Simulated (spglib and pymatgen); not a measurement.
Film: Eu3B2Pt7, R-3m, hexagonal axes (No. 166), a = b = 5.5577 Å, c = 22.9874 Å, α = β = 90.00°, γ = 120.00°.

Substrate: InP, F-43m (No. 216), a = b = c = 5.9039 Å, α = β = γ = 90.00°; face (001).

Problem. How well do low-index faces of Eu3B2Pt7 match InP (001)? Give a small common cell within about 3 % in length and 1 % in angle.

Solution. One answer among several that fit: lattice matching after Zur and McGill, cells up to 250 Å², about 3 % in length and 1 % in angle, strain as put on the film; geometry alone, chemistry at the interface ignored.

```
film face  film meshes  substrate meshes  area (Å²)  side 1 (Å)  side 2 (Å)  angle (°)  strain 1 (%)  strain 2 (%)
---------  -----------  ----------------  ---------  ----------  ----------  ---------  ------------  ------------
(001)             none                 –          –           –           –          –             –             –
(100)             none                 –          –           –           –          –             –             –
(110)             none                 –          –           –           –          –             –             –
(012)                3                 8      139.4        8.35       16.70       90.0          +0.5          +0.2
```

InP: Structure: Materials Project mp-20351, relaxed with DFT.

Coordinates from mp-1102298 of the Materials Project (computed, not measured). By spglib and pymatgen, symprec 0.01 Å.
